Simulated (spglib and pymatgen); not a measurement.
## BeH2SeO4 in P2₁2₁2₁

Space group P2₁2₁2₁ (No. 19); a = 5.718 Å, b = 7.628 Å, c = 7.952 Å, α = 90.00°, β = 90.00°, γ = 90.00°

```tsv
atom	site	symmetry	x	y	z
Be	4a	1	0.1111	0.2679	0.2663
H	4a	1	0.3542	0.0954	0.4438
H	4a	1	0.2824	0.0308	0.8159
Se	4a	1	0.7128	0.0875	0.0775
O	4a	1	0.0828	0.4185	0.4128
O	4a	1	0.1592	0.7425	0.2923
O	4a	1	0.2891	0.3319	0.1177
O	4a	1	0.2236	0.0912	0.3597
```

Task: List all atoms of the conventional cell.

Result: 32 atoms, in fractional coordinates:

```tsv
atom	x	y	z
Be	0.1111	0.2679	0.2663
Be	0.3889	0.7321	0.7663
Be	0.6111	0.2321	0.7337
Be	0.8889	0.7679	0.2337
H	0.1458	0.9046	0.9438
H	0.3542	0.0954	0.4438
H	0.6458	0.5954	0.0562
H	0.8542	0.4046	0.5562
H	0.2176	0.9692	0.3159
H	0.2824	0.0308	0.8159
H	0.7176	0.5308	0.6841
H	0.7824	0.4692	0.1841
Se	0.2128	0.4125	0.9225
Se	0.2872	0.5875	0.4225
Se	0.7128	0.0875	0.0775
Se	0.7872	0.9125	0.5775
O	0.0828	0.4185	0.4128
O	0.4172	0.5815	0.9128
O	0.5828	0.0815	0.5872
O	0.9172	0.9185	0.0872
O	0.1592	0.7425	0.2923
O	0.3408	0.2575	0.7923
O	0.6592	0.7575	0.7077
O	0.8408	0.2425	0.2077
O	0.2109	0.6681	0.6177
O	0.2891	0.3319	0.1177
O	0.7109	0.8319	0.3823
O	0.7891	0.1681	0.8823
O	0.2236	0.0912	0.3597
O	0.2764	0.9088	0.8597
O	0.7236	0.4088	0.6403
O	0.7764	0.5912	0.1403
```

Coordinates from mp-757836 of the Materials Project (computed, not measured). Worked out with spglib and pymatgen to 0.01 Å.
